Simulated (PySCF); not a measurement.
Gas-phase reaction: GaCl + 3 F → GaF3 + Cl

Computed with PySCF and rigid-rotor harmonic-oscillator thermochemistry at 1 bar. † marks an energy on the PBE0/def2-TZVP geometry and frequencies; other levels use their own. MP2 and CCSD(T) freeze the core. 6-31G* has spherical d functions here. Open shells (unrestricted): F (multiplicity 2, electronic degeneracy 6), Cl (multiplicity 2, electronic degeneracy 6); the rest are closed-shell singlets. Spin-orbit splitting is ignored; it lowers the true energy and changes the entropy of F, Cl. B3LYP is the form with VWN-RPA correlation. Ga: all electrons, no relativistic terms. MP2 isn't extrapolated to the basis-set limit; its ΔH°(298 K) is -984.0 kJ in def2-SVP and -1012.1 kJ in def2-TZVPP. CCSD(T) isn't extrapolated to the basis-set limit; its ΔH°(298 K) is -895.0 kJ in def2-SVP and -927.5 kJ in def2-TZVPP. The harmonic model lacks anharmonicity and excited electronic states, which grow with temperature; levels with a mode under 35 cm⁻¹ are left out.

| level | ΔE electronic, kJ | ΔH°(298 K), kJ | ΔS°(298 K), J/K | ΔG°(1600 K), kJ |
|---|---|---|---|---|
| B3LYP/6-31G* | -899 | -892 | -261 | -470 |
| CCSD(T)/def2-TZVPP† | -935 | -927 | -261 | -506 |
| HF/def2-TZVP† | -624 | -616 | -261 | -195 |
| MP2/def2-SVP† | -992 | -984 | -261 | -563 |
| MP2/def2-TZVPP† | -1020 | -1012 | -261 | -591 |
| PBE/def2-TZVP† | -954 | -946 | -261 | -525 |
| ωB97M-V/def2-TZVP† | -918 | -910 | -261 | -489 |
ΔH° is lowest at MP2/def2-TZVPP† and highest at HF/def2-TZVP†. No reference value is set beside these.
